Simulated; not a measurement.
**Whose spectrum is this?**

Method: PBEsol, independent particles, without spin-orbit coupling, line width 0.1 eV (Gaussian); metals get a typed carrier damping. The response is along the first axis of the cell.

E (eV), Im ε and a bar:
```
     0.50      22.83 ########################
     1.00      25.23 ###########################
     1.50      27.99 ##############################
     2.00      18.79 ####################
     2.50      10.55 ##########
     3.00      12.15 ############
     3.50       5.56 ####
     4.00       4.16 ###
     4.50       5.37 ####
     5.00       8.61 ########
     5.50      11.26 ###########
     6.00      13.65 ##############
     6.50       9.91 #########
     7.00      11.79 ############
     7.50       7.75 #######
     8.00       8.07 #######
     8.50       6.46 ######
     9.00       5.27 ####
     9.50       4.75 ####
    10.00       4.70 ####
    10.50       4.00 ###
    11.00       2.99 ##
    11.50       2.57 #
    12.00       4.84 ####
    12.50       4.05 ###
    13.00       3.12 ##
    13.50       2.72 #
    14.00       2.49 #
    14.50       2.40 #
    15.00       2.12 #
    15.50       1.85 
    16.00       1.61
```

Task: Which of these systems gave the spectrum?
A. AlN (P6_3mc)
B. CoH3 (Pm-3m)
C. TiCo (Pm-3m)

Result: B. CoH3 (Pm-3m): a metal, with a Drude term, main peak of the conductivity above 1 eV at 6.14 eV. The others: TiCo (Pm-3m), a metal, with a Drude term, main peak of the conductivity above 1 eV at 2.52 eV; AlN (P6_3mc), least direct gap 4.13 eV, ε∞ = 4.69 along the first axis, strongest peak along the first axis at 7.84 eV.

Wall times in the study that this comes from, which may hold more runs than are used here (cutoff 420 eV), on shared hosts:

| run | level | formula | atoms | k-mesh | dense mesh | hardware | wall time |
| --- | --- | --- | --- | --- | --- | --- | --- |
| SCF and bands | PBE, spin-polarised | CoH3 | 4 | 9×9×9 | – | 2 threads of Arm Neoverse V1 | 2.3 s |
| SCF and optical response | PBEsol | CoH3 | 4 | 11×11×11 | 15×15×15 | 2 threads of Arm Neoverse V1 | 32 s |
| SCF and bands | PBEsol | TiCo | 2 | 8×8×8 | – | 4 threads of Intel Xeon at 2.50GHz (Skylake/Cascade Lake) | 1.8 s |
| SCF and optical response | PBEsol | TiCo | 2 | 11×11×11 | 14×14×14 | 4 threads of Intel Xeon at 2.50GHz (Skylake/Cascade Lake) | 33 s |
| SCF and bands | PBE | AlN | 4 | 8×8×5 | – | 4 threads of Arm Neoverse V1 | 1.2 s |
| SCF and optical response | PBEsol | AlN | 4 | 8×8×5 | 12×12×6 | 4 threads of Arm Neoverse V1 | 14 s |

[Logs are printed without paths, hosts, clocks, repeated set-up lines and the standing remarks that a program may print on its own settings, such as how far it seeks lower states.]
